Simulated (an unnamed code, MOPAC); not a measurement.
The molecule CoH+, multiplicity 4 (lowest of 2S+1 = 2, 4, 6 at CCSD(T)/def2-TZVPP on PBE0 minima; our sources give no spin for the ground state, which may be another). No spin–orbit coupling. Co is treated without relativity.

Constants: fifth-degree fit in 1/R to seven points, most abundant isotopes. Runs in def2 and cc sets follow the lowest solution found near the PBE0 minimum.

Correlated levels freeze the inner cores; with def2 sets outer-core shells near the valence are correlated too. CBS(a, b) extrapolates the correlation energy as X⁻³ and adds the Hartree–Fock energy of set b. The state that PM7 reach isn't checked; PM7 holds dispersion and hydrogen-bond terms.

Codes used: the unnamed code with Gaussian orbitals; MOPAC for PM7 (differences of heats of formation). Each number belongs to the level named beside it.

```csv
level,r_e (Å),ω_e (cm⁻¹),ω_e x_e (cm⁻¹)
PM7,1.568,2505,29
PBE/def2-TZVPP,1.522,1862,34
wB97X-V/def2-TZVPP,1.516,1985,28
CCSD/def2-TZVPP,1.513,1979,27
CCSD/def2-QZVPP,1.508,2059,33
CCSD(T)/def2-TZVPP,1.512,…,28
CCSD(T)/def2-QZVPP,1.507,2045,34
"CCSD(T)/CBS(def2-TZVPP, def2-QZVPP)",…,…,39
```

Fill in the missing entries.


- CCSD(T)/CBS(def2-TZVPP, def2-QZVPP), r_e (Å): 1.503
- CCSD(T)/CBS(def2-TZVPP, def2-QZVPP), ω_e (cm⁻¹): 2102
- CCSD(T)/def2-TZVPP, ω_e (cm⁻¹): 1960
